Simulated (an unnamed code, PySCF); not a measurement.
Spin states of I3Nb (SMILES [I][Nb]([I])[I]), each relaxed with B3LYP-D3(BJ)/def2-TZVP.
State 1 (charge 0, multiplicity 3):
```xyz
4

Nb     0.05329    -0.00695     0.02830
I     -2.12650    -1.46618    -0.34895
I     -0.11365     2.35007    -1.17034
I      2.12888    -0.80998     1.43485
```
State 2 (charge 0, multiplicity 1):
```xyz
4

Nb    -0.0141     0.0165    -0.0141
I     -2.0831    -1.5502    -0.2885
I     -0.0080     2.3752    -1.1310
I      2.0472    -0.7746     1.3775
```

Singlets are restricted, other states unrestricted; no spin–orbit coupling, no relativity up to Kr; see below for the cores. The largest T1 diagnostic is 0.023.

Correlated levels freeze the inner cores; with def2 sets outer-core shells near the valence are correlated too.

Codes used: unnamed code; PySCF for the dispersion terms. Each number belongs to the level named beside it. In def2 rows elements past Kr take small-core potentials, without spin–orbit coupling.

| level | energy of the multiplicity-1 state less that of the multiplicity-3 state (kcal/mol) |
|---|---|
| SVWN5/def2-TZVPP | 9.19 |
| BLYP/def2-TZVPP | 10.10 |
| B3LYP-D4/def2-TZVPP | 11.95 |
| PBE0/def2-TZVPP | … |
| BHLYP/def2-TZVPP | … |
| CAM-B3LYP/def2-TZVPP | 13.14 |
| CAM-B3LYP-D4/def2-TZVPP | 13.05 |
| B2PLYP/def2-TZVPP | 10.61 |
| B2PLYP-D4/def2-TZVPP | 10.55 |

### Question
Complete the blanks.

### Answer

- PBE0/def2-TZVPP, energy of the multiplicity-1 state less that of the multiplicity-3 state (kcal/mol): 16.32
- BHLYP/def2-TZVPP, energy of the multiplicity-1 state less that of the multiplicity-3 state (kcal/mol): 15.12

Doubts at one or more of the structures used: a restricted determinant that unrestricted orbitals would lower (B2PLYP/def2-TZVPP, B2PLYP-D4/def2-TZVPP).
